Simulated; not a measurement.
## S on Ni(100): change of the work function

Aim: the work function of Ni(100) at several coverages of S (hollow site), and the dipole that each adsorbate carries.

Calculated with an electronic-structure code; plane-wave DFT, PBE, built-in PAW, in the first sound run; inputs show where later runs differ.

## 1. The starting structure

The cell holds 4 atoms: 4 Ni. Its edges and angles: a = 2.489 Å, b = 2.489 Å, c = 23.280 Å, α = 90.0°, β = 90.0°, γ = 90.0°. Vacuum lies along c.

Coordinates:

```cif
data_structure
_symmetry_space_group_name_H-M 'P 1'
_symmetry_Int_Tables_number 1
_cell_length_a 2.4890
_cell_length_b 2.4890
_cell_length_c 23.2800
_cell_angle_alpha 90.000
_cell_angle_beta 90.000
_cell_angle_gamma 90.000
_cell_volume 144.22
loop_
_atom_site_label
_atom_site_type_symbol
_atom_site_fract_x
_atom_site_fract_y
_atom_site_fract_z
_atom_site_occupancy
Ni1 Ni 0.50000 0.50000 0.38660 1
Ni2 Ni 0.00000 0.00000 0.46220 1
Ni3 Ni 0.50000 0.50000 0.53780 1
Ni4 Ni 0.00000 0.00000 0.61340 1
```

## 2. The clean slab

The bare slab comes first, as the zero from which every change is counted. The two lowest layers are held at bulk places and the upper ones relax. The dipole correction removes the false field that a one-sided slab makes across the periodic vacuum, so each face gets a flat vacuum level of its own.

File input.yaml:

```yaml
crystal:
  lattice:
    - [2.4890158698, 0.0, 0.0]
    - [0.0, 2.4890158698, 0.0]
    - [0.0, 0.0, 23.28]
  atoms:
    - { symbol: Ni, position: [0.5, 0.5, 0.3865979381], spin: 0.7 }
    - { symbol: Ni, position: [0.0, 0.0, 0.4621993127], spin: 0.7 }
    - { symbol: Ni, position: [0.5, 0.5, 0.5378006873], spin: 0.7 }
    - { symbol: Ni, position: [0.0, 0.0, 0.6134020619], spin: 0.7 }
magnetization:
  spin_polarized: true
kpoints:
  mp_grid: { grid: [12, 12, 1] }
hamiltonian:
  xc: pbe
scf:
  occupations: { method: fermi_dirac, width: 0.1 }
  convergence: { dr2_threshold: 1.0e-08 }
efield:
  axis: 3
  dipole_correction: true
  ramp_position: 0.97
  ramp_width: 0.06
relax:
  f_tol: 0.02
  max_steps: 60
  constraints: [{ sites: [0, 1] }]
output:
  write_potential: true
  write_density: true
  volumetric_format: npy
```

Command:

```console
dft run input.yaml --threads 4 --pin off --max-ram 12288MiB --backend cpu --events-out ev --progress --plain --runs-dir out
```

Numbers of over 12 decimals in the logs are rounded to 6 here.

The program printed:

```text
Engine: dft, aarch64-unknown-linux-gnu
Pseudopotentials: kind: paw
Pseudopotential: Ni, paw, valence charge 18, recommended cutoff 420 eV (normal), Ni.paw
Functional definition: PBE
  parameter kappa = 0.804
  parameter beta = 0.066725
  exchange = pbe_x(kappa = kappa, mu = beta*pi^2/3)
  correlation = pbe_c(beta = beta)
Crystal: 4 atoms, lattice volume = 144.224 Å³
Basis set: ecut = 420 eV, 2797 PW (Γ), exchange–correlation on 36×36×320 points (8 copies of the dense FFT grid, shifted against one another)
Bands: 45, of which v1, the nominal top of the filled ones, is band 36 counted from 1 (35 counted from 0)
Symmetry: 8 space group operations
k-points: 28 of 144
Non-local potential: Ni, projectors of the file, l = 0: 3, l = 1: 2, l = 2: 3, l = 3: 1
PAW form: soft (Blöchl's): semilocal exchange-correlation on the pseudo side does not see the compensation charge
PAW one-centre angular grid: Ni, 590 points (default); XC on 64 Gauss nodes
Initial density: superposition of atomic densities (neutral atoms: chi_scale 0, normalization atom)
Starting moments: Σ|m| = 2.8 μB on 4 of 4 sites
Initial wavefunctions: pseudopotential atomic-orbital guess
Functional: x = pbe(κ = 0.804, μ = 0.219515), c = pbe(β = 0.066725)
SCF iter   1: F=—  HF=-23353.273584 eV  |F-HF|=—  |Δ(HF+E_count)|=         —  Δρ=2.27e-2 (↑1.48e-2 ↓2.27e-2)  dr2=3.71e0  dr2_m=2.44e-1  M=2.982 μB ∫|m|=3.119 μB  β_m=1.00  ethr=3.10e-3  p=-0.000 e·Å  D=-6.64e-14 V/Å  ΔV_dip=0.00 eV  dr2_dipole=1.56e-8  V_vac-E_F(+/−)=7.12/7.12 eV  ⟨swp⟩=12.1  Hψ=13190  notcnv=0  defer=20
Mixer restart at iter 1: flushing history
efield: sawtooth ramp at fractional position 0.9700 (set: `efield.ramp_position`, or a place that a band, a saddle search or an elastic batch's reference lends), width 0.0600; the density the first Hamiltonian is built on has a dipole p = -0.000 e·Å; the dipole correction subtracts the counter field D = -6.64e-14 V/Å, which shifts the + side's vacuum level by +0.00 eV against the − side's; the planar-averaged density in the ramp window peaks in size at 2.1e-5 e/Å³
preconditioner: auto → LDOS  [metal: Δε(μ)=0.011 eV  Ē_g=6.947 eV  σ=0.100 eV  W_gap=0.03  n_scr=18 (ndim 8)  ℏωp=19.6 eV  f_vac=0.627  D(μ)=8.52/eV (n_scr^D=84)]
spin=Collinear: LDOS preconditioning applied to the charge; magnetization (m = ρ↑ − ρ↓) channel mixes plain (no charge-response kernel on spin).
SCF iter   2: F=—  HF=-23353.965802 eV  |F-HF|=—  |Δ(HF+E_count)|=   6.92e-1  Δρ=1.21e-2 (↑1.21e-2 ↓9.33e-3)  dr2=7.32e-1  dr2_m=5.55e-3  M=2.942 μB ∫|m|=3.205 μB  β_m=0.33  ethr=3.10e-3  p=-0.000 e·Å  D=-5.03e-4 V/Å  ΔV_dip=0.01 eV  dr2_dipole=3.44e-4  V_vac-E_F(+/−)=6.25/6.24 eV  ⟨swp⟩=2.6  Hψ=4391  notcnv=0  defer=71
density mixer auto → msr1: a metal under ldos (density of states about μ 3.98 of a free-electron gas's, 18 screened modes)
SCF iter   3: F=—  HF=-23355.551918 eV  |F-HF|=—  |Δ(HF+E_count)|=    1.59e0  Δρ=4.88e-3 (↑4.88e-3 ↓4.71e-3)  dr2=1.34e-1  dr2_m=2.77e-3  M=2.939 μB ∫|m|=3.247 μB  β_m=0.46  ethr=1.02e-3  p=0.000 e·Å  D=3.79e-5 V/Å  ΔV_dip=-0.00 eV  dr2_dipole=3.40e-4  V_vac-E_F(+/−)=5.73/5.73 eV  ⟨swp⟩=3.0  Hψ=4152  notcnv=0  defer=71
SCF iter   4: F=—  HF=-23356.854318 eV  |F-HF|=—  |Δ(HF+E_count)|=         —  Δρ=5.23e-3 (↑4.55e-3 ↓5.23e-3)  dr2=8.94e-2  dr2_m=2.31e-3  M=2.908 μB ∫|m|=3.268 μB  β_m=0.46  ethr=1.86e-4  p=0.000 e·Å  D=3.25e-4 V/Å  ΔV_dip=-0.01 eV  dr2_dipole=2.72e-4  V_vac-E_F(+/−)=5.25/5.26 eV  ⟨swp⟩=3.1  Hψ=4802  notcnv=0  defer=73
SCF iter   5: F=—  HF=-23357.159715 eV  |F-HF|=—  |Δ(HF+E_count)|=   3.05e-1  Δρ=4.07e-3 (↑1.37e-3 ↓4.07e-3)  dr2=2.79e-2  dr2_m=4.11e-3  M=2.834 μB ∫|m|=3.203 μB  β_m=0.73  ethr=1.24e-4  p=0.000 e·Å  D=4.54e-4 V/Å  ΔV_dip=-0.01 eV  dr2_dipole=8.32e-6  V_vac-E_F(+/−)=5.09/5.10 eV  ⟨swp⟩=2.2  Hψ=4058  notcnv=0  defer=82
SCF iter   6: F=—  HF=-23357.242206 eV  |F-HF|=—  |Δ(HF+E_count)|=   8.25e-2  Δρ=3.24e-3 (↑1.11e-3 ↓3.24e-3)  dr2=1.63e-2  dr2_m=1.92e-3  M=2.757 μB ∫|m|=3.129 μB  β_m=0.87  ethr=3.88e-5  p=0.000 e·Å  D=5.27e-6 V/Å  ΔV_dip=-0.00 eV  dr2_dipole=5.76e-6  V_vac-E_F(+/−)=4.96/4.96 eV  ⟨swp⟩=2.1  Hψ=4145  notcnv=0  defer=90
SCF iter   7: F=—  HF=-23357.242451 eV  |F-HF|=—  |Δ(HF+E_count)|=   2.45e-4  Δρ=1.82e-3 (↑1.56e-3 ↓1.82e-3)  dr2=9.87e-3  dr2_m=8.37e-5  M=2.755 μB ∫|m|=3.127 μB  β_m=0.66  ethr=2.26e-5  p=0.000 e·Å  D=3.27e-4 V/Å  ΔV_dip=-0.01 eV  dr2_dipole=7.54e-5  V_vac-E_F(+/−)=4.88/4.89 eV  ⟨swp⟩=2.4  Hψ=4725  notcnv=0  defer=98
SCF iter   8: F=—  HF=-23357.240247 eV  |F-HF|=—  |Δ(HF+E_count)|=   2.20e-3  Δρ=2.55e-4 (↑1.49e-4 ↓2.55e-4)  dr2=1.70e-4  dr2_m=2.56e-5  M=2.755 μB ∫|m|=3.126 μB  β_m=0.74  ethr=1.37e-5  p=-0.000 e·Å  D=-1.23e-5 V/Å  ΔV_dip=0.00 eV  dr2_dipole=2.02e-6  V_vac-E_F(+/−)=4.91/4.91 eV  ⟨swp⟩=2.0  Hψ=3863  notcnv=0  defer=95
SCF iter   9: F=—  HF=-23357.240285 eV  |F-HF|=—  |Δ(HF+E_count)|=   3.76e-5  Δρ=2.28e-4 (↑1.75e-4 ↓2.28e-4)  dr2=8.95e-5  dr2_m=2.42e-5  M=2.752 μB ∫|m|=3.123 μB  β_m=0.72  ethr=2.35e-7  p=0.000 e·Å  D=1.30e-4 V/Å  ΔV_dip=-0.00 eV  dr2_dipole=5.69e-6  V_vac-E_F(+/−)=4.89/4.89 eV  ⟨swp⟩=3.1  Hψ=5271  notcnv=0  defer=95
SCF iter  10: F=—  HF=-23357.240274 eV  |F-HF|=—  |Δ(HF+E_count)|=   1.09e-5  Δρ=1.36e-4 (↑1.03e-4 ↓1.36e-4)  dr2=4.25e-5  dr2_m=4.06e-6  M=2.751 μB ∫|m|=3.123 μB  β_m=0.67  ethr=1.24e-7  p=-0.000 e·Å  D=-5.54e-5 V/Å  ΔV_dip=0.00 eV  dr2_dipole=1.87e-7  V_vac-E_F(+/−)=4.88/4.88 eV  ⟨swp⟩=2.4  Hψ=4528  notcnv=0  defer=95
SCF iter  11: F=—  HF=-23357.240265 eV  |F-HF|=—  |Δ(HF+E_count)|=   9.06e-6  Δρ=4.37e-5 (↑3.22e-5 ↓4.37e-5)  dr2=6.03e-6  dr2_m=2.14e-7  M=2.751 μB ∫|m|=3.123 μB  β_m=0.74  ethr=5.90e-8  p=-0.000 e·Å  D=-1.22e-5 V/Å  ΔV_dip=0.00 eV  dr2_dipole=2.15e-7  V_vac-E_F(+/−)=4.88/4.88 eV  ⟨swp⟩=2.0  Hψ=3372  notcnv=0  defer=95
SCF iter  12: F=—  HF=-23357.240265 eV  |F-HF|=—  |Δ(HF+E_count)|=   8.19e-7  Δρ=7.77e-6 (↑5.13e-6 ↓7.77e-6)  dr2=2.11e-7  dr2_m=3.19e-8  M=2.751 μB ∫|m|=3.123 μB  β_m=0.71  ethr=8.37e-9  p=-0.000 e·Å  D=-5.47e-7 V/Å  ΔV_dip=0.00 eV  dr2_dipole=4.73e-9  V_vac-E_F(+/−)=4.88/4.88 eV  ⟨swp⟩=2.5  Hψ=4584  notcnv=0  defer=95
SCF iter  13: F=—  HF=-23357.240266 eV  |F-HF|=—  |Δ(HF+E_count)|=   2.51e-7  Δρ=4.71e-6 (↑3.25e-6 ↓4.71e-6)  dr2=1.09e-8  dr2_m=1.71e-8  M=2.751 μB ∫|m|=3.123 μB  β_m=0.85  ethr=2.92e-10  p=-0.000 e·Å  D=-2.02e-7 V/Å  ΔV_dip=0.00 eV  dr2_dipole=1.17e-10  V_vac-E_F(+/−)=4.88/4.88 eV  ⟨swp⟩=2.6  Hψ=4075  notcnv=0  defer=95
[...]
spin=Collinear: LDOS preconditioning applied to the charge; magnetization (m = ρ↑ − ρ↓) channel mixes plain (no charge-response kernel on spin).
SCF iter   2: F=—  HF=-23357.251606 eV  |F-HF|=—  |Δ(HF+E_count)|=   2.09e-3  Δρ=4.93e-4 (↑4.93e-4 ↓4.31e-4)  dr2=2.42e-3  dr2_m=1.26e-5  M=2.753 μB ∫|m|=3.125 μB  β_m=0.33  ethr=1.74e-5  p=0.001 e·Å  D=8.92e-4 V/Å  ΔV_dip=-0.02 eV  dr2_dipole=6.01e-4  V_vac-E_F(+/−)=4.85/4.87 eV  ⟨swp⟩=2.0  Hψ=4020  notcnv=0  defer=97
density mixer auto → msr1: a metal under ldos (density of states about μ 3.61 of a free-electron gas's, 18 screened modes)
SCF iter   3: F=—  HF=-23357.251435 eV  |F-HF|=—  |Δ(HF+E_count)|=   1.71e-4  Δρ=4.88e-4 (↑4.88e-4 ↓2.49e-4)  dr2=7.45e-4  dr2_m=9.24e-5  M=2.753 μB ∫|m|=3.125 μB  β_m=0.45  ethr=3.36e-6  p=0.001 e·Å  D=1.05e-3 V/Å  ΔV_dip=-0.02 eV  dr2_dipole=1.32e-4  V_vac-E_F(+/−)=4.85/4.87 eV  ⟨swp⟩=1.7  Hψ=2899  notcnv=0  defer=97
SCF iter   4: F=—  HF=-23357.251505 eV  |F-HF|=—  |Δ(HF+E_count)|=   7.03e-5  Δρ=2.40e-4 (↑2.32e-4 ↓2.40e-4)  dr2=9.17e-5  dr2_m=6.34e-5  M=2.751 μB ∫|m|=3.123 μB  β_m=0.53  ethr=1.03e-6  p=0.000 e·Å  D=5.67e-4 V/Å  ΔV_dip=-0.01 eV  dr2_dipole=1.16e-5  V_vac-E_F(+/−)=4.86/4.88 eV  ⟨swp⟩=1.7  Hψ=3009  notcnv=0  defer=97
SCF iter   5: F=—  HF=-23357.251553 eV  |F-HF|=—  |Δ(HF+E_count)|=   4.73e-5  Δρ=1.13e-4 (↑1.13e-4 ↓1.13e-4)  dr2=1.01e-5  dr2_m=1.59e-5  M=2.750 μB ∫|m|=3.121 μB  β_m=0.77  ethr=1.27e-7  p=0.000 e·Å  D=2.75e-4 V/Å  ΔV_dip=-0.01 eV  dr2_dipole=3.83e-6  V_vac-E_F(+/−)=4.88/4.88 eV  ⟨swp⟩=2.0  Hψ=4028  notcnv=0  defer=97
SCF iter   6: F=—  HF=-23357.251569 eV  |F-HF|=—  |Δ(HF+E_count)|=   1.68e-5  Δρ=7.85e-5 (↑5.66e-5 ↓7.85e-5)  dr2=3.06e-5  dr2_m=6.48e-7  M=2.749 μB ∫|m|=3.121 μB  β_m=0.66  ethr=1.40e-8  p=0.000 e·Å  D=1.78e-5 V/Å  ΔV_dip=-0.00 eV  dr2_dipole=5.27e-6  V_vac-E_F(+/−)=4.88/4.88 eV  ⟨swp⟩=2.9  Hψ=5189  notcnv=0  defer=97
SCF iter   7: F=—  HF=-23357.251567 eV  |F-HF|=—  |Δ(HF+E_count)|=   2.71e-6  Δρ=2.42e-5 (↑2.42e-5 ↓2.05e-5)  dr2=3.45e-6  dr2_m=1.89e-7  M=2.749 μB ∫|m|=3.120 μB  β_m=0.58  ethr=1.40e-8  p=0.000 e·Å  D=3.63e-5 V/Å  ΔV_dip=-0.00 eV  dr2_dipole=8.56e-7  V_vac-E_F(+/−)=4.88/4.88 eV  ⟨swp⟩=2.1  Hψ=4400  notcnv=0  defer=97
SCF iter   8: F=—  HF=-23357.251567 eV  |F-HF|=—  |Δ(HF+E_count)|=   1.66e-7  Δρ=1.64e-5 (↑7.45e-6 ↓1.64e-5)  dr2=4.32e-7  dr2_m=7.81e-8  M=2.749 μB ∫|m|=3.120 μB  β_m=0.56  ethr=4.79e-9  p=0.000 e·Å  D=4.07e-5 V/Å  ΔV_dip=-0.00 eV  dr2_dipole=1.84e-8  V_vac-E_F(+/−)=4.88/4.88 eV  ⟨swp⟩=2.3  Hψ=3809  notcnv=0  defer=97
SCF iter   9: F=—  HF=-23357.251567 eV  |F-HF|=—  |Δ(HF+E_count)|=   2.07e-7  Δρ=6.24e-6 (↑6.24e-6 ↓5.99e-6)  dr2=8.24e-8  dr2_m=2.06e-8  M=2.748 μB ∫|m|=3.120 μB  β_m=0.54  ethr=5.99e-10  p=0.000 e·Å  D=3.78e-5 V/Å  ΔV_dip=-0.00 eV  dr2_dipole=2.68e-9  V_vac-E_F(+/−)=4.88/4.88 eV  ⟨swp⟩=2.8  Hψ=4697  notcnv=0  defer=97
SCF iter  10: F=—  HF=-23357.251567 eV  |F-HF|=—  |Δ(HF+E_count)|=   6.17e-9  Δρ=4.09e-6 (↑1.46e-6 ↓4.09e-6)  dr2=1.13e-8  dr2_m=8.02e-9  M=2.748 μB ∫|m|=3.120 μB  β_m=0.58  ethr=1.14e-10  p=0.000 e·Å  D=4.37e-5 V/Å  ΔV_dip=-0.00 eV  dr2_dipole=1.51e-10  V_vac-E_F(+/−)=4.88/4.88 eV  ⟨swp⟩=2.6  Hψ=4349  notcnv=0  defer=97
SCF iter  11: F=—  HF=-23357.251567 eV  |F-HF|=—  |Δ(HF+E_count)|=   2.98e-8  Δρ=1.39e-6 (↑1.36e-6 ↓1.39e-6)  dr2=4.66e-9  dr2_m=1.47e-9  M=2.748 μB ∫|m|=3.120 μB  β_m=0.55  ethr=1.57e-11  p=0.000 e·Å  D=4.29e-5 V/Å  ΔV_dip=-0.00 eV  dr2_dipole=9.20e-10  V_vac-E_F(+/−)=4.88/4.88 eV  ⟨swp⟩=2.4  Hψ=4326  notcnv=0  defer=97
SCF iter  12: F=-23357.251567 eV  HF=-23357.251567 eV  |F-HF|=7.57e-10  |Δ(HF+E_count)|=  5.49e-10  Δρ=7.52e-7 (↑2.53e-7 ↓7.52e-7)  dr2=3.20e-9  dr2_m=1.72e-10  M=2.748 μB ∫|m|=3.120 μB  ethr=6.47e-12  p=0.000 e·Å  D=4.46e-5 V/Å  ΔV_dip=-0.00 eV  dr2_dipole=5.72e-10  V_vac-E_F(+/−)=4.88/4.88 eV  ⟨swp⟩=6.8  Hψ=16927  notcnv=0
SCF 3 converged in 12 iterations: F = -23357.251567 eV  dr2 = 3.20e-9
  greatest PAW one-centre occupation: 1.001 electrons in one spin orbital (limit 2), on the Ni atom at site 3 (counted from 0), in its partial waves of l = 1
relax step   3: F+E_penalty+E_count = -23357.25156681 eV  Δ(F+E_penalty+E_count) = -4.782e-3 eV  max|allowed force component| = 1.641e-2 eV/Å  Δτ_max = 0.0268 Å  (12 SCF iters, accepted)
NSCF: frozen V_eff on 28 k-points
the band table was solved once a step of the walk had ended and its energy, with any forces and stress, was formed, with the checks that follow a solve (14611 applications of the Hamiltonian). They found nothing against the state; the energy, forces and stress were not computed again (output.eigenvalues in the input reference)
WARN: The output density's exchange-correlation potential varies sharply where the density is thin. Do not read a vacuum level from v_tot or v_xc, or from such a field of the output density. On a cell that repeats whose density bears no net charge and no dipole along the vacuum's axis use v_es (v_loc + v_h of the components); under efield.dipole_correction with no amplitude use v_es + v_field, which holds any externa [...]
SCF converged after 12 iterations
Magnetization: 2.7484 μB (37.3742 up, 34.6258 down)
Absolute magnetization: 3.1226 μB (∫|ρ↑−ρ↓|, with the PAW one-centre terms)
Spin contamination: 0.0390 ħ² per cell (⟨S²⟩ above its minimum at these occupations)
Per-site moments (μB) at R_I (Å): [(0.762882, 1.026719), (0.693008, 1.026719), (0.696430, 1.007501), (0.757957, 1.007501)]
Free energy (F): -23357.251567 eV
Harris-Foulkes:  -23357.251567 eV  (|F-HF|=7.57e-10)
Internal energy: -23357.011351 eV  (E = F + TS)
E sigma→0 (E₀):  -23357.131459 eV
Entropy (-TS):   -0.240216 eV (-60.054 meV/atom)
Fermi energy:    2.140071 eV
Dipole field:    D = 0.000007 V/Å  (p = 0.000005 e·Å, saw-weighted, corrected)
Work function:   Φ+ = 4.8828 eV   Φ− = 4.8830 eV
Levels:          The Fermi level and band energies are counted from a zero that moves with the ramp; work functions are not
--- Per-component energies (eV) ---
  E_band       = -2276.906345
  E_kinetic    = 1125.839533
  E_local      = -160320.748932  (includes V_loc(G=0)·N_el)
  E_nonlocal   = 2550.732735
  E_hartree    = 78456.167761
  E_xc         = -335.347102
  E_vxc        = -432.080379  (∫ρ·V_xc dr)
  E_paw        = -6525.524435  (= ΣΔE_a)
  E_vpaw       = -2112.983651  (= ΣTr[D̂ρ^β])
  E_aug_tail   = 0.002110  (compensation charges beyond the density's cutoff)
  E_efield     = 0.000000  (sawtooth field / dipole correction)
  E_vefield    = 0.000003  (∫n·V_field dr)
  E_ewald      = 61691.866980
  E_smearing   = -0.240216  (= −TS)
  E_closure    = 0.000000  (closes the sum)
  Σ components = -23357.251567   (vs F -23357.251567, Δ=0.00e0)
--- Forces (eV/Å), atoms counted from 1 ---
  atom   1  Ni    -0.00000000     0.00000000     0.33191247
  atom   2  Ni     0.00000000     0.00000000    -0.32933739
  atom   3  Ni    -0.00000000     0.00000000    -0.01641498
  atom   4  Ni     0.00000000     0.00000000     0.01385192
  max |Σ_I F_I| component: 1.20e-5 eV/Å
--- Band table (eV; the first three rows and the last of 56) ---
  k-point 0 ↑: bands = [... 32 lower, 1.1728, 1.2119, 1.2119, 1.4613, 1.5649, 1.5845, 1.5845, 2.2601, ... 5 higher]
  k-point 1 ↑: bands = [... 32 lower, 0.9720, 1.0134, 1.3137, 1.3535, 1.3948, 1.5289, 1.6083, 2.6289, ... 5 higher]
  k-point 2 ↑: bands = [... 32 lower, 0.8601, 0.8667, 1.2735, 1.3092, 1.4367, 1.5181, 1.6057, 3.3597, ... 5 higher]
  k-point 27 ↓: bands = [... 32 lower, 2.4956, 2.5557, 2.7827, 2.8183, 5.6265, 5.6265, 8.0826, 8.0826, ... 5 higher]
--- Relaxed structure (3 steps of the walk, 3 accepted, 0 SCFs on fresh bases) ---
  F+E_penalty+E_count = -23357.25156681 eV   max|allowed force component| = 1.641e-2 eV/Å
  atoms:
    - { symbol: Ni, position: [0.5, 0.5, 0.386598] }
    - { symbol: Ni, position: [0.0, 0.0, 0.4621993127] }
    - { symbol: Ni, position: [0.5, 0.5, 0.538752] }
    - { symbol: Ni, position: [0, 0.0, 0.611496] }
```

Elapsed: 38 s, on 4 threads of Arm Neoverse V2, shared host; peak memory 0.6 GiB.

The steps of the relaxation:

```
step  energy less that of the first step (eV)  largest force component (eV/Å)
   1                                   0.0000                          0.3940
   2                                  -0.0065                          0.2673
   3                                  -0.0113                          0.0164
```

Forces are held to the 8 operations that the run works with; a distortion that breaks them can't arise in this run.

The atoms that moved most (Å):

```
atom     dx     dy      dz  length
 Ni4  0.000  0.000  -0.044   0.044
 Ni3  0.000  0.000   0.022   0.022
```

Final coordinates:

```xyz
4
Lattice="2.4890 0.0000 0.0000 0.0000 2.4890 0.0000 0.0000 0.0000 23.2800" Properties=species:S:1:pos:R:3
Ni    1.2445    1.2445    9.0000
Ni    0.0000    0.0000   10.7600
Ni    1.2445    1.2445   12.5421
Ni    0.0000    0.0000   14.2356
```

Numbers from this step:

* energy at zero smearing: -23357.1315 eV
* total moment: 2.748 μB
* site moments: 0.7629, 0.6930, 0.6964, 0.7580 μB
* work function, upper face: 4.883 eV
* dipole along the normal: 5.34e-6 e·Å

Running mean over 1.76 Å of the planar mean; the ramp of the sawtooth is left out. The electron's electrostatic potential energy less the Fermi level by z:

```
z (Å)  electron's electrostatic potential energy less the Fermi level (eV)
    3                                                                 4.88
    4                                                                 4.88
    5                                                                 4.88
    6                                                                 4.84
    7                                                                 4.38
    8                                                                -1.70
    9                                                                -9.86
   10                                                                -10.3
   11                                                                -10.3
   12                                                                -10.2
   13                                                                -10.9
   14                                                                -10.5
   15                                                                -4.60
   16                                                                 3.97
   17                                                                 4.81
   18                                                                 4.88
   19                                                                 4.88
   20                                                                 4.88
```

Site moment by atom:

```
atom  site moment (μB)
 Ni1             0.763
 Ni2             0.693
 Ni3             0.696
 Ni4             0.758
```

The relaxation took 3 steps and lowered the energy by 0.011 eV; the largest force on the free atoms ends at 0.016 eV/Å.

The work function of the upper face is 4.88 eV.

(Part 1 of 5 ends here.)

[Logs are printed without paths, hosts, clocks, repeated set-up lines and the standing remarks that a program may print on its own settings, such as how far it seeks lower states.]

[Hosts, paths, dates, database ids (printed as entryN), source tags and the programs' standing remarks are cut or masked in the printed files.]

[Maps of the electrostatic potential energy from the program leave out the sawtooth potential of an applied field or a dipole correction, so their vacuum need not be flat; planar profiles and work functions include it.]
